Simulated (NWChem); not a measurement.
# C$_{3}$H$_{7}$FSi; SMILES F[SiH2]CC=C

```xyz
12

Si    -0.4544    -0.9683     0.1009
F      0.2615    -2.4051    -0.1819
C      0.8212     0.4046    -0.0323
C      0.2167     1.6945     0.4221
C     -0.2796     2.6451    -0.3748
H     -1.5252    -0.7831    -0.9180
H     -1.0370    -1.0137     1.4725
H      1.6944     0.1280     0.5825
H      1.1579     0.4628    -1.0806
H      0.1428     1.8344     1.5082
H     -0.2370     2.5606    -1.4659
H     -0.7379     3.5479     0.0365
```
Atoms are numbered in this order, from 1.

All runs: NWChem. All runs use the structure optimised with PBE0/def2-SVP. Not confirmed as a minimum by frequencies.

For level PBE/def2-SVP:

```
Property                     Value
---------------------------  -----
highest occupied level (eV)  -6.19
orbital gap (eV)              5.19
dipole (D)                    1.32
```

Q: How do the values read with level CAM-B3LYP/def2-SVP instead?

A: 
| Property | Result |
|---|---|
| highest occupied level (eV) | -8.64 |
| orbital gap (eV) | 9.85 |
| dipole (D) | 1.46 |
